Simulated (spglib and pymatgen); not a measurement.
## NdSbO4 structure problem

An unreduced description of a crystal follows.

```
CELL_PARAMETERS angstrom
      7.67468    -5.51520     0.00000
      0.00000     5.51520     0.00000
      6.30137     5.51520     7.53916
ATOMIC_POSITIONS crystal
  Nd 0.81665 0.11896 0.01390
  Nd 0.81943 0.32376 0.31188
  Nd 0.31943 0.37200 0.81188
  Nd 0.31665 0.16720 0.51390
  O  0.01545 0.04319 0.08589
  O  0.51545 0.49659 0.58589
  O  0.17977 0.44283 0.46812
  O  0.11121 0.65619 0.04204
  O  0.02487 0.83477 0.78374
  O  0.21024 0.00195 0.21035
  O  0.95631 0.04813 0.35766
  O  0.67977 0.66113 0.96812
  O  0.52487 0.32815 0.28374
  O  0.92584 0.48901 0.61543
  O  0.62063 0.99437 0.23989
  O  0.45631 0.82983 0.85766
  O  0.71024 0.67849 0.71035
  O  0.61121 0.16281 0.54204
  O  0.42584 0.81247 0.11543
  O  0.12063 0.44777 0.73989
  Sb 0.70645 0.45390 0.61115
  Sb 0.20645 0.41736 0.11115
  Sb 0.42963 0.03706 0.21463
  Sb 0.92963 0.07360 0.71463
```

Question: Determine the space group and list the independent atoms.

Answer: Monoclinic, point group 2/m, Pearson symbol mP24; the primitive cell holds 24 atoms. Sites, in one of the equivalent choices of origin:

Space group P2₁/c (No. 14); a = 7.6747 Å, b = 5.5152 Å, c = 7.6632 Å, α = 90.00°, β = 100.32°, γ = 90.00°

```json
[
 {"atom": "Nd", "site": "4e", "symmetry": "1", "x": "0.1504", "y": "0.2259", "z": "0.3990"},
 {"atom": "Sb", "site": "4e", "symmetry": "1", "x": "0.6633", "y": "0.2317", "z": "0.3017"},
 {"atom": "O", "site": "4e", "symmetry": "1", "x": "0.1204", "y": "0.5233", "z": "0.1730"},
 {"atom": "O", "site": "4e", "symmetry": "1", "x": "0.6670", "y": "0.3592", "z": "0.0552"},
 {"atom": "O", "site": "4e", "symmetry": "1", "x": "0.1723", "y": "0.9967", "z": "0.1291"},
 {"atom": "O", "site": "4e", "symmetry": "1", "x": "0.4397", "y": "0.4117", "z": "0.2975"}
]
```

The structure is the DFT-relaxed one (GGA, GGA+U or r2SCAN) of Materials Project entry mp-13195. (spglib and pymatgen; tolerance 0.01 Å.)
